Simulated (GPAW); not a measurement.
GPAW run on Li2CO3 (C2/c, 12 atoms in the cell): self-consistent single point.

Method of the run: PBEsol, GPAW PAW datasets PBEsol (made by gpaw-setup) (plane waves; GPAW).

```
CELL_PARAMETERS angstrom
      4.12206    -2.47308     0.00000
      4.12206     2.47308     0.00000
     -2.43556     0.00000     5.53632
ATOMIC_POSITIONS crystal
  Li 0.74983 0.64295 0.83739
  Li 0.25017 0.35705 0.16261
  Li 0.35705 0.25017 0.66261
  Li 0.64295 0.74983 0.33739
  C  0.93380 0.06620 0.25000
  C  0.06620 0.93380 0.75000
  O  0.67681 0.32319 0.25000
  O  0.32319 0.67681 0.75000
  O  0.21240 0.08250 0.31424
  O  0.78760 0.91750 0.68576
  O  0.91750 0.78760 0.18576
  O  0.08250 0.21240 0.81424
```

Reference input (self-consistent single point, DFT PBEsol, plane waves, GPAW PAW datasets PBEsol (made by gpaw-setup)): mode = pw; ecut = 900 eV; xc = PBEsol; kpts = 4 4 3; mesh shift (steps) = 0 0 0; occupations.name = fixed-uniform; nbands = -4; convergence.forces = 0.001 eV/Å; convergence.bands = -2; symmetry.symmorphic = false; symmetry.tolerance = 0.0005; maxiter = 150. This run's input differs from it in these lines:

```diff
@@ -24,3 +24,3 @@
             xc='PBEsol',
-            kpts={'size': (4, 4, 3), 'gamma': True},
+            kpts={'size': (6, 6, 4), 'gamma': True},
             occupations={'name': 'fixed-uniform'},
```

Output (repeated stretches shortened):

```
     iter     time        total  log10-change:
                         energy   eigst   dens  force
iter:   1 --:--:--   -88.626545   +0.39
iter:   2 --:--:--   -87.162014   -0.90  -0.83
iter:   3 --:--:--   -83.048366   -0.40  -0.88
iter:   4 --:--:--   -83.022885   -1.40  -1.21
iter:   5 --:--:--   -83.287956   -1.18  -1.28
iter:   6 --:--:--   -83.109388   -1.27  -1.68
iter:   7 --:--:--   -83.093179   -2.11  -1.87
iter:   8 --:--:--   -83.047914   -1.93  -1.91
iter:   9 --:--:--   -83.046180   -3.62  -2.54
iter:  10 --:--:--   -83.045210c  -3.29  -2.59
iter:  11 --:--:--   -83.045298c  -3.41  -2.60
iter:  12 --:--:--   -83.044615c  -4.37  -2.85
iter:  13 --:--:--   -83.044498c  -4.58  -3.04
iter:  14 --:--:--   -83.044707c  -4.55  -3.09
iter:  15 --:--:--   -83.044542c  -4.61  -3.22
iter:  16 --:--:--   -83.044566c  -5.26  -3.45
iter:  17 --:--:--   -83.044566c  -5.39  -3.46
iter:  18 --:--:--   -83.044573c  -5.66  -3.94
iter:  19 --:--:--   -83.044567c  -6.26  -3.81
iter:  20 --:--:--   -83.044567c  -6.79  -4.11c
iter:  21 --:--:--   -83.044567c  -6.75  -4.20c
iter:  22 --:--:--   -83.044566c  -6.75  -4.20c
iter:  23 --:--:--   -83.044567c  -7.45c -4.58c
iter:  24 --:--:--   -83.044566c  -7.95c -4.56c -3.51c
Converged after 24 iterations.

Dipole moment: (-0.000000, 0.000000, 0.000000) |e|*Ang

Energy contributions relative to reference atoms: (reference = -15053.869042)

Kinetic:        +98.480214
Potential:      -98.380489
External:        +0.000000
XC:             -84.611976
Entropy (-ST):   +0.000000
Local:           +1.467685
SIC:             +0.000000
--------------------------
Free energy:    -83.044566
Extrapolated:   -83.044566

Showing only first 2 kpts
 Kpt  Band  Eigenvalues  Occupancy
  0    22      0.81046    2.00000
  0    23      1.15792    2.00000
  0    24      6.40908    0.00000
  0    25      7.14087    0.00000

  1    22      0.83696    2.00000
  1    23      1.08404    2.00000
  1    24      6.60193    0.00000
  1    25      7.40936    0.00000

Fermi level: 3.85178

Gap: 5.115 eV
Transition (v -> c):
   [... lines left out ...]
Direct gap: 5.251 eV
   [... lines left out ...]
  6 O    -0.00000    0.34631    0.00000
  7 O     0.00000   -0.34631    0.00000
  8 O     0.26070   -0.16993    0.07296
  9 O    -0.26070    0.16993   -0.07296
 10 O    -0.26070   -0.16993   -0.07296
 11 O     0.26070    0.16993    0.07296

Stress tensor:
    -0.025142     0.000000    -0.004290
     0.000000    -0.027481    -0.000000
    -0.004290    -0.000000    -0.011817
Stress (GPa, Voigt): [-4.0281 -4.403  -1.8933 -0.     -0.6873  0.    ]
```

The run converged in 24 iterations. GPAW prints stress with tension positive. Against the reference run the free energy stays essentially unchanged (within 1 meV/atom), the largest force moves little (0.347 to 0.346 eV/Å) and the gap on the mesh goes from 5.133 to 5.115 eV.

At such cutoffs GPAW's stress carries a finite-basis (Pulay) error, which enters relaxed cells too; its log prints stress with tension positive.

The starting cell comes from a database of computed structures (which also holds hypothetical and non-ambient phases and stackings), without a prior relaxation at this level. Its lattice was rescaled by a random factor within 2.5 % of one.

Cost on one core of a shared machine: roughly 8 min.
